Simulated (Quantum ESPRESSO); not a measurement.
```
CELL_PARAMETERS angstrom
      0.00000     5.63127     5.63127
      5.63127     0.00000     5.63127
      5.63127     5.63127     0.00000
ATOMIC_POSITIONS crystal
  K  0.75000 0.75000 0.75000
  K  0.25000 0.25000 0.25000
  K  0.50000 0.50000 0.50000
  Sb 0.00000 0.00000 0.00000
  Cl 0.76441 0.23559 0.23559
  Cl 0.23559 0.76441 0.76441
  Cl 0.23559 0.76441 0.23559
  Cl 0.76441 0.23559 0.76441
  Cl 0.23559 0.23559 0.76441
  Cl 0.76441 0.76441 0.23559
```
The geometry is a computed Materials Project entry, not a measured one. It is K3SbCl6 in Fm-3m; whether this form has been observed was not checked. Stability against distortions was not tested.

A lattice sum over point charges, one formal value an element (K +1, Sb +3, Cl -1), with no Sternheimer factor, costs far less than a self-consistent run. Taken along the main axis of each site's self-consistent tensor, it gives:

| site | V along that axis, point charges (a.u.) |
|---|---|
| Cl (atoms 5, 6, 7, 8, 9, 10) | 0.041 |

**Question.** How do the values of PBE PAW (JTH datasets; density from pw.x of a modified build of Quantum ESPRESSO, gradients reconstructed from it by a script) compare?

**Answer.** 
```tsv
site	Vzz, PAW (a.u.)	PAW over point charges
Cl	0.945	23
```
  Cores are frozen. Against all-electron runs on small test molecules, this scheme's |Vzz| missed by −3 to −9 % on Cl.
